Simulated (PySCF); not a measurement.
Gas-phase reaction: 6 (CH3)3Si ⇌ 6 ethylsilane + C6H6

Computed with PySCF (xtb for GFN2) and rigid-rotor harmonic-oscillator thermochemistry at 1 bar. † marks an energy on the PBE0/def2-TZVP geometry and frequencies; other levels use their own. 6-31G* has spherical d functions here. Open shells (unrestricted): (CH3)3Si (multiplicity 2); the rest are closed-shell singlets. GFN2 has no spin-polarisation term. B3LYP is the form with VWN-RPA correlation. (CH3)3Si: computed as isolated molecules; such fragments, hydroxides, amides, oligomers or adducts are transient or little studied in the gas. The harmonic model lacks anharmonicity and excited electronic states, which grow with temperature; levels with a mode under 35 cm⁻¹ are left out. Internal rotation in (CH3)3Si, ethylsilane is treated as a harmonic vibration of one conformer, which makes the entropy rough.

ΔH° and ΔS° at 298 K: B3LYP/6-31G* -350 kJ, 24 J/K; B3LYP/def2-TZVP† -308 kJ, 32 J/K; GFN2-xTB -1176 kJ, -5 J/K; HF/def2-TZVP† -200 kJ, 32 J/K.

### Question
With the heat capacities included, give log10 K (1 bar) at 600, 1000, 1200, 1400, 1800 K from B3LYP/6-31G*, B3LYP/def2-TZVP†, GFN2-xTB, HF/def2-TZVP†.

### Answer
```tsv
T (K)	B3LYP/6-31G*	B3LYP/def2-TZVP†	GFN2-xTB	HF/def2-TZVP†
600	31.1	27.8	101.8	18.4
1000	18.2	16.3	60.7	10.7
1200	15.0	13.5	50.5	8.8
1400	12.7	11.4	43.2	7.4
1800	9.7	8.7	33.5	5.6
```
